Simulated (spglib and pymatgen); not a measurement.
# InS in P2₁/c

```cif
data_In4S4
_chemical_formula_sum 'In4 S4'
_space_group_name_H-M_alt 'P21/c'
_space_group_IT_number 14
_space_group_name_Hall '-P 2ybc'
_cell_length_a 4.08622
_cell_length_b 11.19883
_cell_length_c 5.68130
_cell_angle_alpha 90.000
_cell_angle_beta 133.606
_cell_angle_gamma 90.000
loop_
_space_group_symop_operation_xyz
  'x, y, z'
  '-x, -y, -z'
  '-x, y+1/2, -z+1/2'
  'x, -y+1/2, z+1/2'
loop_
_atom_site_label
_atom_site_type_symbol
_atom_site_symmetry_multiplicity
_atom_site_Wyckoff_symbol
_atom_site_fract_x
_atom_site_fract_y
_atom_site_fract_z
_atom_site_occupancy
In1 In 4 e 0.10938 0.12322 0.06562 1
S1 S 4 e 0.99680 0.34907 0.00055 1
```

Task: Do the factor-group analysis of the Γ-point phonons.

Result: Point group 2/m, 8 atoms in the primitive cell, 24 modes. Γ = 6Ag + 6Bg + 6Au + 6Bu. Acoustic: Au + 2Bu. IR active: 5Au + 4Bu. Raman active: 6Ag + 6Bg. Silent: none. (Labels as in phonopy's character tables, standard setting.)

Structure: Materials Project mp-630528, relaxed with DFT. Worked out with spglib and pymatgen to 0.01 Å.
